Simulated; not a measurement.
This concerns the energy of one form of Ta over another. The value is E(A) − E(B), in meV per atom.

A: Ta (fcc, Fm-3m), 1 atom in the cell, strained: lattice held at the given values; this is a structure built by hand that this text hasn't matched to a measured one, k-point mesh 19×19×19 on the run's own vectors.
```yaml
crystal:
  lattice:
    - [2.94712, 0.00000, 0.00000]
    - [1.47356, 2.55228, 0.00000]
    - [1.47356, 0.85076, 2.40631]
  atoms:
    - { symbol: Ta, position: [0.00000, 0.00000, 0.00000] }
```

B: Ta (bcc, Im-3m), 1 atom in the cell, strained: lattice held at the given values, k-point mesh 20×20×20 on the run's own vectors.
```xyz
1
Lattice="2.8648 0.0000 0.0000 -0.9549 2.7010 0.0000 -0.9549 -1.3505 2.3391" Properties=species:S:1:pos:R:3 pbc="T T T"
Ta     0.0000     0.0000     0.0000
```

All numbers come from an electronic-structure code, plane waves with PAW, its PAW set soft_1, cutoff 420 eV, 500 eV for r2SCAN. The structures are at rest with PBE, within the held lattices; other levels are single points on them. Neutral cells; Fermi-Dirac smearing of at most 0.10 eV in the solids, energies taken to zero width. The lattices are those relaxed with PBE or held as stated, so at other levels the solids can be strained, which adds to the spread. A dispersion term (D3(BJ), or D4 for r2SCAN) was computed beside these levels and is taken off wherever the name lacks it. No zero-point or thermal terms. Spin-orbit coupling is left out. No phonons were computed, so the higher form may be unstable once its symmetry is let go.

Q: Give the value at the level r2SCAN.

A: 253 meV/atom for A less B, so Ta (bcc, Im-3m) (B) lies lower.

Q: How does the value move with the functional?

A: 
```csv
Method,value (meV/atom),less r2SCAN
PBE,257,4
```

The levels span only 4 meV/atom, too little to tell them apart.
